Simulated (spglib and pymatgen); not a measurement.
Lu2(NiB2)3: one structure

```
CELL_PARAMETERS angstrom
      3.79723    -4.26922     0.00000
      3.79723     4.26922     0.00000
      0.00000     0.00000     3.40575
ATOMIC_POSITIONS crystal
  Lu 0.27592 0.72408 0.00000
  Lu 0.72408 0.27592 0.00000
  Ni 0.77316 0.77316 0.00000
  Ni 0.22684 0.22684 0.00000
  Ni 0.00000 0.00000 0.50000
  B  0.61240 0.61240 0.50000
  B  0.38760 0.38760 0.50000
  B  0.61654 0.91724 0.50000
  B  0.38346 0.08276 0.50000
  B  0.91724 0.61654 0.50000
  B  0.08276 0.38346 0.50000
```

### Question
Compute the reciprocal basis b1, b2, b3 (a_i·b_j = 2π δ_ij).

### Answer
rows in 1/Å:
```
 0.8273  -0.7359   0.0000
 0.8273   0.7359   0.0000
 0.0000   0.0000   1.8449
```

Zone volume 2.246 Å⁻³.

### Question
Reduce the Γ-centred 8×8×14 Monkhorst–Pack mesh by symmetry and time reversal: how many points are left?

### Answer
168 of 896.

Structure: Materials Project mp-8771, relaxed with DFT. (spglib and pymatgen; tolerance 0.01 Å.)
